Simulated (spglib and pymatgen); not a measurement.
```yaml
crystal:
  lattice:
    - [0.00000, 3.30620, 3.30620]
    - [3.30620, 0.00000, 3.30620]
    - [3.30620, 3.30620, 0.00000]
  atoms:
    - { symbol: Li, position: [0.25000, 0.25000, 0.25000] }
    - { symbol: Li, position: [0.75000, 0.75000, 0.75000] }
    - { symbol: Li, position: [0.50000, 0.50000, 0.50000] }
    - { symbol: Cd, position: [0.00000, 0.00000, 0.00000] }
```

Give it as an XYZ file.


```xyz
4
Lattice="0.0000 3.3062 3.3062 3.3062 0.0000 3.3062 3.3062 3.3062 0.0000" Properties=species:S:1:pos:R:3 pbc="T T T"
Li     1.6531     1.6531     1.6531
Li     4.9593     4.9593     4.9593
Li     3.3062     3.3062     3.3062
Cd     0.0000     0.0000     0.0000
```

Coordinates from mp-867343 of the Materials Project (computed, not measured). (spglib and pymatgen; tolerance 0.01 Å.)
